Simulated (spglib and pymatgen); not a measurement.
Sn(CO₂)₂: monoclinic, a = 10.5613 Å, b = 5.7992 Å, c = 8.5011 Å, α = 90.00°, β = 125.19°, γ = 90.00°.

Q: Compute d for (1 -2 3) and (113) and their interplanar angle.

A: d(1 -2 3) = 1.630 Å, d(113) = 1.866 Å, angle between normals 53.0°; both lie in the zone [-3 0 1].

Q: Compute d for (323) and (3 -1 0) and their interplanar angle.

A: d(323) = 1.292 Å, d(3 -1 0) = 2.577 Å, angle between normals 60.5°; both lie in the zone [1 3 -3].

Q: Compute d for (3 0 -2) and (211) and their interplanar angle.

A: d(3 0 -2) = 3.364 Å, d(211) = 2.648 Å, angle between normals 74.8°; both lie in the zone [2 -7 3].

Structure: Materials Project mp-542769, relaxed with DFT. (spglib and pymatgen; tolerance 0.01 Å.)
